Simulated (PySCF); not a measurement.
Gas-phase reaction: (CH₃)₃SiH + 2 CH₃SiH₂ ⇌ 2 ethylsilane + CH₃SiH

Method: PySCF energies plus ideal-gas RRHO corrections (1 bar). † marks an energy on the PBE0/def2-TZVP geometry and frequencies; other levels use their own. CCSD(T) freezes the core. 6-31G* has spherical d functions here. Open shells (unrestricted): CH₃SiH₂ (multiplicity 2); the rest are closed-shell singlets. B3LYP is the form with VWN-RPA correlation. CH₃SiH₂, CH₃SiH: computed as isolated molecules; such fragments, hydroxides, amides, oligomers or adducts are transient or little studied in the gas. CCSD(T) isn't extrapolated to the basis-set limit. The harmonic model lacks anharmonicity and excited electronic states, which grow with temperature; levels with a mode under 35 cm⁻¹ are left out. Internal rotation in (CH₃)₃SiH, CH₃SiH₂, ethylsilane, CH₃SiH is treated as a harmonic vibration of one conformer, which makes the entropy rough.

```tsv
level	ΔE electronic, kJ	ΔH°(298 K), kJ	ΔS°(298 K), J/K	ΔG°(1400 K), kJ
B3LYP/6-31G*	-3	-5	-13	22
B3LYP/def2-TZVP†	11	9	-10	32
BLYP/def2-TZVP†	8	6	-10	29
CCSD(T)/def2-SVP†	-17	-19	-10	4
PBE0/def2-SVP†	18	16	-10	39
```
ΔH° is lowest at CCSD(T)/def2-SVP† and highest at PBE0/def2-SVP†. No reference value is set beside these.
